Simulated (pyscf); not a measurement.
`[BH2][O][GeH3]` + `[ClH]` -> `[Cl][GeH3]` + `[BH2][OH]` (four-centre exchange; singlet surface; Ge–O, Cl–H broken, Cl–Ge, H–O formed). Single points on ωB97X-D3(BJ)/def2-SVP structures (PySCF, gas phase). Rate constants from transition-state theory, ωB97M-D3(BJ)/def2-TZVP energies (ideal gas, 1 atm, RRHO with modes under 100 cm⁻¹ raised to 100, one conformer, R ln 2 for chiral ones without a mode under 150 cm⁻¹; no tunnelling), k in cm³ molecule⁻¹ s⁻¹.

| T (K) | 1000/T | log10 k |
|---|---|---|
| 298 | 3.354 | -24.36 |
| 600 | 1.667 | -18.77 |
| 900 | 1.111 | -16.79 |
| 1200 | 0.833 | ? |

Question: Fit an Arrhenius line to the three values, give the activation energy, and predict k at 1200 K.

Answer: Least squares gives log10 k = -13.10 − 3.36 × 1000/T, so Ea = 3.36 × ln 10 × 1.987 = 15.4 kcal/mol, against an electronic barrier of 12.5. At 1200 K the line gives -15.90; the computed value is -15.72 (ΔG‡ = 56.7 kcal/mol), a factor 1.5 over the line, since the plot is curved. On the reactant side the descent ends in a complex, 5.8 kcal/mol under the separated species and 17.2 kcal/mol under the saddle at ωB97X-D3(BJ)/def2-TZVP. On the product side the descent ends in a complex, 4.4 kcal/mol under the separated species and 28.5 kcal/mol under the saddle at ωB97X-D3(BJ)/def2-TZVP. This is the saddle that the search found; another between the same sides may lie lower. Elements up to Kr have no core potential and no relativistic terms here.
